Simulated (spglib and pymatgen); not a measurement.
## GdGa$_{3}$: one structure

Space group P6₃/mmc (No. 194); a = b = 6.3275 Å, c = 4.4959 Å, α = β = 90.00°, γ = 120.00°

| atom | site | symmetry | x | y | z |
|---|---|---|---|---|---|
| Gd | 2d | -6m2 | 0.6667 | 0.3333 | 0.2500 |
| Ga | 6h | mm2 | 0.1437 | 0.2875 | 0.2500 |

**Question.** Which reflections appear in the electron diffraction pattern down [210]?

**Answer.** one of each Friedel pair, out to 0.95 1/Å (kinematic intensities, thin crystal, no double diffraction; above 0.5 % of the strongest):

```json
[
 {"hkl": "1 -2 0", "g (1/Å)": "0.316", "d (Å)": "3.164", "I (%)": "8.2"},
 {"hkl": "002", "g (1/Å)": "0.445", "d (Å)": "2.248", "I (%)": "100"},
 {"hkl": "1 -2 2", "g (1/Å)": "0.546", "d (Å)": "1.832", "I (%)": "3.4"},
 {"hkl": "1 -2 -2", "g (1/Å)": "0.546", "d (Å)": "1.832", "I (%)": "3.4"},
 {"hkl": "2 -4 0", "g (1/Å)": "0.632", "d (Å)": "1.582", "I (%)": "39"},
 {"hkl": "2 -4 2", "g (1/Å)": "0.773", "d (Å)": "1.294", "I (%)": "26"},
 {"hkl": "2 -4 -2", "g (1/Å)": "0.773", "d (Å)": "1.294", "I (%)": "26"},
 {"hkl": "004", "g (1/Å)": "0.890", "d (Å)": "1.124", "I (%)": "26"},
 {"hkl": "1 -2 4", "g (1/Å)": "0.944", "d (Å)": "1.059", "I (%)": "1.0"},
 {"hkl": "1 -2 -4", "g (1/Å)": "0.944", "d (Å)": "1.059", "I (%)": "1.0"},
 {"hkl": "3 -6 0", "g (1/Å)": "0.948", "d (Å)": "1.055", "I (%)": "5.0"}
]
```

Structure: Materials Project mp-865386, relaxed with DFT. By spglib and pymatgen, symprec 0.01 Å.
